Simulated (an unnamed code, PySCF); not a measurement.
Potential energy surface of H2Al, doublet: symmetric bend, bond length relaxed. Scanned: H-Al-H angle. Other coordinates (Al-H bond length) were minimised at B3LYP/def2-TZVP.

- UKS-PBE0/cc-pVTZ = unrestricted PBE0/cc-pVTZ in the unnamed code
- UKS-BP86/6-31G* = unrestricted BP86/6-31G*, spherical d (PySCF)
- UHF/def2-SVP (PySCF)
- FCI/cc-pVTZ = full CI/cc-pVTZ, frozen core (unnamed code)

Energies relative to the lowest point of each profile, in eV:

```json
[
 {"a / °": "170.38", "UKS-PBE0/cc-pVTZ": "0.821", "UKS-BP86/6-31G*": "0.801", "UHF": "0.981"},
 {"a / °": "164.44", "UKS-PBE0/cc-pVTZ": "0.694", "UKS-BP86/6-31G*": "0.687", "UHF": "0.811"},
 {"a / °": "157.94", "UKS-PBE0/cc-pVTZ": "0.537", "UKS-BP86/6-31G*": "0.540", "UHF": "0.619"},
 {"a / °": "148.96", "UKS-PBE0/cc-pVTZ": "0.336", "UKS-BP86/6-31G*": "0.343", "UHF": "0.382"},
 {"a / °": "132.73", "UKS-PBE0/cc-pVTZ": "0.079", "UKS-BP86/6-31G*": "0.086", "UHF": "0.087"},
 {"a / °": "117.96", "UKS-PBE0/cc-pVTZ": "0.000", "UKS-BP86/6-31G*": "0.000", "UHF": "0.000"},
 {"a / °": "107.91", "UKS-PBE0/cc-pVTZ": "0.043", "UKS-BP86/6-31G*": "0.036", "UHF": "0.054"},
 {"a / °": "99.29", "UKS-PBE0/cc-pVTZ": "0.152", "UKS-BP86/6-31G*": "0.135", "UHF": "0.183"},
 {"a / °": "91.23", "UKS-PBE0/cc-pVTZ": "0.321", "UKS-BP86/6-31G*": "0.293", "UHF": "0.380"},
 {"a / °": "85.46", "UKS-PBE0/cc-pVTZ": "0.486", "UKS-BP86/6-31G*": "0.449", "UHF": "0.571"},
 {"a / °": "74.24", "UKS-PBE0/cc-pVTZ": "0.925", "UKS-BP86/6-31G*": "0.871", "UHF": "1.079"},
 {"a / °": "69.06", "UKS-PBE0/cc-pVTZ": "1.185", "UKS-BP86/6-31G*": "1.126", "UHF": "1.380"}
]
```

Problem. Estimate the FCI/cc-pVTZ values at these points.

Solution. 170.38: 0.862; 164.44: 0.716; 157.94: 0.549; 148.96: 0.340; 132.73: 0.078; 117.96: 0.000; 107.91: 0.046; 99.29: 0.158; 91.23: 0.331; 85.46: 0.500; 74.24: 0.945; 69.06: 1.206 (eV).

The scan ran from 180.0 to 60.0; beyond the range shown the relaxed coordinates jump or full CI changes its symmetry label.
